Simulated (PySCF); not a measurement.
Gas-phase reaction: CSe₂ + 5 C₃H₈ = 2 Se(CH₃)₂ + 4 C₃H₇ (n-propyl)

Method: PySCF energies (xtb for GFN2) plus ideal-gas RRHO corrections (1 bar). † marks an energy on the PBE0/def2-TZVP geometry and frequencies; other levels use their own. MP2 and CCSD(T) freeze the core. 6-31G* has spherical d functions here. Open shells (unrestricted): C₃H₇ (n-propyl) (multiplicity 2); the rest are closed-shell singlets. GFN2 has no spin-polarisation term. B3LYP is the form with VWN-RPA correlation. Se: all electrons, no relativistic terms. MP2 isn't extrapolated to the basis-set limit. CCSD(T) isn't extrapolated to the basis-set limit. Warning, point group unlike the PBE0 one: C₃H₇ (n-propyl) (GFN2-xTB).

```csv
level,"ΔH°(298 K), kJ"
B3LYP/def2-TZVP†,664
BLYP/def2-TZVP†,…
CCSD(T)/def2-SVP†,…
GFN2-xTB,…
HF/6-31G*,447
HF/def2-TZVP†,422
M06-2X/def2-TZVP†,674
MP2/def2-SVP†,…
MP2/def2-TZVPP†,746
PBE/def2-TZVP†,684
ωB97X-V/def2-TZVP†,650
```

Question: Some entries are withheld; supply them.

Answer: 
- BLYP/def2-TZVP†, ΔH°(298 K), kJ: 685
- CCSD(T)/def2-SVP†, ΔH°(298 K), kJ: 736
- GFN2-xTB, ΔH°(298 K), kJ: 917
- MP2/def2-SVP†, ΔH°(298 K), kJ: 788
